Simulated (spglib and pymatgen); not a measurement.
```
CELL_PARAMETERS angstrom
      2.01124    -6.95617     0.00000
      2.01124     6.95617     0.00000
      0.00000     0.00000    13.86111
ATOMIC_POSITIONS crystal
  Rb 0.10663 0.89337 0.25000
  Rb 0.89337 0.10663 0.75000
  Gd 0.36595 0.63405 0.43874
  Gd 0.63405 0.36595 0.56126
  Gd 0.63405 0.36595 0.93874
  Gd 0.36595 0.63405 0.06126
  Cu 0.16555 0.83445 0.75000
  Cu 0.83445 0.16555 0.25000
  S  0.00000 0.00000 0.50000
  S  0.00000 0.00000 0.00000
  S  0.74078 0.25922 0.10962
  S  0.25922 0.74078 0.89038
  S  0.25922 0.74078 0.60962
  S  0.74078 0.25922 0.39038
  S  0.57660 0.42340 0.75000
  S  0.42340 0.57660 0.25000
```

What is the symmetry of this crystal? Give space group, standard cell and sites.

Orthorhombic, point group mmm, Pearson symbol oS32; the primitive cell holds 16 atoms. Sites, in one of the equivalent choices of origin:

Space group Cmcm (No. 63); a = 4.0225 Å, b = 13.9123 Å, c = 13.8611 Å, α = β = γ = 90.00°

```csv
atom,site,symmetry,x,y,z
Rb,4c,m2m,0.0000,0.1066,0.2500
Gd,8f,m..,0.0000,0.3659,0.0613
Cu,4c,m2m,0.0000,0.1655,0.7500
S,4a,2/m..,0.0000,0.0000,0.0000
S,8f,m..,0.0000,0.7408,0.1096
S,4c,m2m,0.0000,0.4234,0.2500
```

Structure: Materials Project mp-12322, relaxed with DFT. (spglib and pymatgen; tolerance 0.01 Å.)
